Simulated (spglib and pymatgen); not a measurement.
Given:

```
CELL_PARAMETERS angstrom
      2.22080    -5.55398     0.00000
      2.22080     5.55398     0.00000
      0.00000     0.00000     7.55748
ATOMIC_POSITIONS crystal
  Yb 0.42888 0.57112 0.25000
  Yb 0.57112 0.42888 0.75000
  Sn 0.85998 0.14002 0.54361
  Sn 0.14002 0.85998 0.45639
  Sn 0.14002 0.85998 0.04361
  Sn 0.85998 0.14002 0.95639
  Pd 0.29747 0.70253 0.75000
  Pd 0.70253 0.29747 0.25000
```

What is the symmetry of this crystal? Give space group, standard cell and sites.

Orthorhombic, point group mmm, Pearson symbol oS16; the primitive cell holds 8 atoms. Sites, in one of the equivalent choices of origin:

Space group Cmcm (No. 63); a = 4.4416 Å, b = 11.1080 Å, c = 7.5575 Å, α = β = γ = 90.00°

```
atom  site  symmetry       x       y       z
----  ----  --------  ------  ------  ------
Yb      4c       m2m  0.0000  0.4289  0.2500
Sn      8f       m..  0.0000  0.1400  0.0436
Pd      4c       m2m  0.0000  0.7025  0.2500
```

Structure: Materials Project mp-16641, relaxed with DFT. By spglib and pymatgen, symprec 0.01 Å.
